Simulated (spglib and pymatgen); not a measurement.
CsMoIO6 in Pna2₁

```cif
data_Cs4I4Mo4O24
_chemical_formula_sum 'Cs4 Mo4 I4 O24'
_space_group_name_H-M_alt 'Pna21'
_space_group_IT_number 33
_space_group_name_Hall 'P 2c -2n'
_cell_length_a 8.05008
_cell_length_b 10.68409
_cell_length_c 7.53607
_cell_angle_alpha 90.000
_cell_angle_beta 90.000
_cell_angle_gamma 90.000
loop_
_space_group_symop_operation_xyz
  'x, y, z'
  '-x, -y, z+1/2'
  '-x+1/2, y+1/2, z+1/2'
  'x+1/2, -y+1/2, z'
loop_
_atom_site_label
_atom_site_type_symbol
_atom_site_symmetry_multiplicity
_atom_site_Wyckoff_symbol
_atom_site_fract_x
_atom_site_fract_y
_atom_site_fract_z
_atom_site_occupancy
Cs1 Cs 4 a 0.48530 0.12310 0.37170 1
Mo1 Mo 4 a 0.00810 0.97350 0.09360 1
I1 I 4 a 0.22640 0.23960 0.92680 1
O1 O 4 a 0.13950 0.14130 0.54040 1
O2 O 4 a 0.19090 0.88620 0.12740 1
O3 O 4 a 0.05360 0.01140 0.83640 1
O4 O 4 a 0.07420 0.65730 0.41510 1
O5 O 4 a 0.13880 0.15490 0.12260 1
O6 O 4 a 0.28230 0.38170 0.05020 1
```

Task: Do the factor-group analysis of the Γ-point phonons.

Result: Point group mm2, 36 atoms in the primitive cell, 108 modes. Γ = 27A1 + 27A2 + 27B1 + 27B2. Acoustic: A1 + B1 + B2. IR active: 26A1 + 26B1 + 26B2. Raman active: 26A1 + 27A2 + 26B1 + 26B2. Silent: none. (Labels as in phonopy's character tables, standard setting.)

Task: Can this crystal be polar, piezoelectric or chiral, and how many independent tensor components has it?

Result: Point group: mm2
Centre of inversion: no
Chiral (Sohncke) group: no
Spontaneous polarisation: allowed, components z
Dielectric tensor: 3 independent; non-zero ε11, ε22, ε33
Piezoelectric tensor: 5 independent; non-zero d15, d24, d31, d32, d33
Elastic tensor: 9 independent; non-zero C11, C12, C13, C22, C23, C33, C44, C55, C66

(Cartesian frame: a along x, b in the xy plane; Voigt indices.)

The structure is the DFT-relaxed one (GGA, GGA+U or r2SCAN) of Materials Project entry mp-554274. (spglib and pymatgen; tolerance 0.01 Å.)
